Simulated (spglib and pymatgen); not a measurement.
ZrIn structure problem

Given:

```
CELL_PARAMETERS angstrom
      3.14065     0.00000     0.00000
      0.00000     3.14065     0.00000
      0.00000     0.00000     4.45410
ATOMIC_POSITIONS crystal
  Zr 0.00000 0.00000 0.00000
  In 0.50000 0.50000 0.50000
```

Q: Find the space group, the conventional cell and the occupied Wyckoff positions.

A: Tetragonal, point group 4/mmm, Pearson symbol tP2; the primitive cell holds 2 atoms. Sites, in one of the equivalent choices of origin:

Space group P4/mmm (No. 123); a = b = 3.1406 Å, c = 4.4541 Å, α = β = γ = 90.00°

```
atom  site  symmetry       x       y       z
----  ----  --------  ------  ------  ------
Zr      1a     4/mmm  0.0000  0.0000  0.0000
In      1d     4/mmm  0.5000  0.5000  0.5000
```

The structure is the DFT-relaxed one (GGA, GGA+U or r2SCAN) of Materials Project entry mp-1207380. Worked out with spglib and pymatgen to 0.01 Å.
